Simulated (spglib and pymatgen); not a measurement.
Simulated powder pattern, Cu Kα, λ = 1.54184 Å (kinematic, ideal powder, no thermal factors, no anomalous dispersion; the 14 strongest lines at most, above 1 %, up to 2θ = 90°):

```tsv
2θ (°)	I/Imax (%)
11.54	44
20.88	100
23.21	17
24.34	20
24.60	45
29.11	46
30.04	31
34.19	24
34.77	12
50.49	15
50.88	14
52.27	20
53.19	14
62.74	12
```

Problem. Pick the candidate that matches the pattern.
A. Li16Nb2N8O, R-3, hexagonal axes (No. 148), a = b = 6.0065 Å, c = 25.5586 Å, α = β = 90.00°, γ = 120.00°
B. LiNbZnO4, P4₃22 (No. 95), a = b = 6.1719 Å, c = 8.5054 Å, α = β = γ = 90.00°
C. KLi4NbO5, P-1 (No. 2), a = 5.8681 Å, b = 5.9898 Å, c = 8.3358 Å, α = 88.40°, β = 79.04°, γ = 60.85°
D. LiNb(OF)2, P2₁/c (No. 14), a = 7.8512 Å, b = 5.1149 Å, c = 7.4916 Å, α = γ = 90.00°, β = 102.47°

Solution. D, LiNb(OF)2, P2₁/c (No. 14), a = 7.8512 Å, b = 5.1149 Å, c = 7.4916 Å, α = γ = 90.00°, β = 102.47°

Other candidates: Li16Nb2N8O, DFT-relaxed, Materials Project mp-6031; KLi4NbO5, DFT-relaxed, Materials Project mp-556902; LiNbZnO4, DFT-relaxed, Materials Project mp-18037.

Structure: Materials Project mp-769319, relaxed with DFT. Analysis: spglib and pymatgen, 0.01 Å.
